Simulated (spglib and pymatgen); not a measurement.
Space group Pnma (No. 62); a = 6.235 Å, b = 3.841 Å, c = 7.119 Å, α = β = γ = 90.00°

```tsv
atom	site	symmetry	x	y	z
Ta	4c	.m.	0.0159	0.2500	0.1886
Fe	4c	.m.	0.1489	0.2500	0.5615
Ge	4c	.m.	0.2267	0.7500	0.3820
```

Question: What layers does a cut along (011) meet, and what is the surface unit cell?

Answer: Surface mesh 6.235 Å × 8.089 Å, angle 90.0°, area 50.44 Å². The stacking repeats (up to a lateral shift) every 3.380 Å. Layers (atoms within 0.1 Å grouped), per mesh:

| layer | height (Å) | atoms | gap to next (Å) |
|---|---|---|---|
| 1 | 0.00 | Ge2 | 0.19 |
| 2 | 0.19 | Fe2 | 0.85 |
| 3 | 1.04 | Ta2 | 0.42 |
| 4 | 1.45 | Ta2 | 0.85 |
| 5 | 2.30 | Fe2 | 0.19 |
| 6 | 2.49 | Ge2 | 0.89 |

Structure: Materials Project mp-1103196, relaxed with DFT. Worked out with spglib and pymatgen to 0.01 Å.
